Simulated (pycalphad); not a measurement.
Source of the numbers: pycalphad with the COST 507 light-alloy database (1999); pressure 1 atm. The data set is of 1999 and partly superseded. Kinetics are ignored, which matters at the lower temperatures.

Problem. How does the equilibrium phase assembly of Ti-3.88W (at.%) change on cooling from 2577 °C to 257 °C?

Solution. 
| T (°C) | phases above | phases below |
|---|---|---|
| 1826.5 | liquid | bcc + liquid |
| 1721.4 | bcc + liquid | bcc |
| 805.2 | bcc | bcc + hcp |
Changes were sought between steps of 40 K, so a narrower field can be missed.
